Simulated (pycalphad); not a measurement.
Computed with pycalphad from the COST 507 light-alloy database (1999), at 1 atm. No gas phase is included, though pure Mg would boil below 1650 K. These are 1990s assessments: newer ones move some temperatures and phases. The system is extrapolated from its subsystems; higher-order compounds may be missing. Diffusion is slow at the low end, where real alloys seldom reach equilibrium.

## Mg-0.29Fe-6.74Cu (at.%): equilibrium cooling sequence

```csv
T (K),phases above,phases below
1390.1,liquid,fcc + liquid
1182.8,fcc + liquid,bcc + liquid
862.8,bcc + liquid,bcc + hcp + liquid
759.7,bcc + hcp + liquid,bcc + CUMG2 + hcp
```

Changes were sought between steps of 50 K, so a narrower field can be missed.

Database names, with the compositions (at.%) that they take in these runs: CUMG2: Mg 67 Cu 33.
